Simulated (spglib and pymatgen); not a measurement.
**ZrSc₂ structure problem**

```cif
data_Sc8Zr4
_chemical_formula_sum 'Zr4 Sc8'
_space_group_name_H-M_alt 'C2/m'
_space_group_IT_number 12
_space_group_name_Hall '-C 2y'
_cell_length_a 11.91836
_cell_length_b 3.29018
_cell_length_c 7.65058
_cell_angle_alpha 90.000
_cell_angle_beta 103.417
_cell_angle_gamma 90.000
loop_
_space_group_symop_operation_xyz
  'x, y, z'
  '-x, -y, -z'
  '-x, y, -z'
  'x, -y, z'
  'x+1/2, y+1/2, z'
  '-x+1/2, -y+1/2, -z'
  '-x+1/2, y+1/2, -z'
  'x+1/2, -y+1/2, z'
loop_
_atom_site_label
_atom_site_type_symbol
_atom_site_symmetry_multiplicity
_atom_site_Wyckoff_symbol
_atom_site_fract_x
_atom_site_fract_y
_atom_site_fract_z
_atom_site_occupancy
Zr1 Zr 4 i 0.47831 0.00000 0.19159 1
Sc1 Sc 4 i 0.19244 0.00000 0.13801 1
Sc2 Sc 4 i 0.13369 0.00000 0.52971 1
```

Q: Which lines does a powder of this crystal give with Cu Kα radiation (λ = 1.54184 Å)?

A: Simulated powder pattern, Cu Kα, λ = 1.54184 Å (kinematic, ideal powder, no thermal factors, no anomalous dispersion; the 30 strongest lines at most, above 1 %, up to 2θ = 90°):

```csv
2θ (°),I/Imax (%),hkl
11.89,8.5,(001)
15.29,39,(200)
23.92,6.2,(002)
28.19,15,(110)
31.41,45,(111)
31.44,25,(202)
34.53,69,(-4 0 2)
35.76,45,(401)
35.85,100,(310)
36.07,92,(-1 1 2)+(-3 1 1)
36.21,47,(003)
40.26,6.9,(-3 1 2)
47.03,9.2,(600)
47.19,10,(-5 1 1)
47.55,17,(-3 1 3)
55.89,17,(020)
55.95,33,(313)
62.38,6.9,(-8 0 1)
62.58,18,(-7 1 2)
63.03,14,(-5 1 4)
63.27,8.8,(-4 0 5)
67.01,18,(711)
67.38,18,(-4 2 2)
67.87,18,(-1 1 5)
68.08,7.0,(603)
68.15,12,(421)
68.43,13,(023)
68.65,6.4,(205)
72.83,6.4,(-8 0 4)
89.39,6.8,(-4 2 5)
```

Structure: Materials Project mp-1077791, relaxed with DFT. By spglib and pymatgen, symprec 0.01 Å.
